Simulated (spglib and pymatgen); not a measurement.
```
CELL_PARAMETERS angstrom
      1.50063    -8.11397     0.00000
      1.50063     8.11397     0.00000
      0.00000     0.00000     4.15055
ATOMIC_POSITIONS crystal
  Ti 0.78878 0.21122 0.25000
  Ti 0.21122 0.78878 0.75000
  Ti 0.61160 0.38840 0.25000
  Ti 0.38840 0.61160 0.75000
  Zn 0.95963 0.04037 0.25000
  Zn 0.04037 0.95963 0.75000
  N  0.19953 0.80047 0.25000
  N  0.80047 0.19953 0.75000
```

Question: Compute the reciprocal basis b1, b2, b3 (a_i·b_j = 2π δ_ij).

Answer: rows in 1/Å:
```
 2.0935  -0.3872   0.0000
 2.0935   0.3872   0.0000
 0.0000   0.0000   1.5138
```

Zone volume 2.454 Å⁻³.

Question: Reduce the Γ-centred 11×11×8 Monkhorst–Pack mesh by symmetry and time reversal: how many points are left?

Answer: 180 of 968.

The structure is the DFT-relaxed one (GGA, GGA+U or r2SCAN) of Materials Project entry mp-1014227. (spglib and pymatgen; tolerance 0.01 Å.)
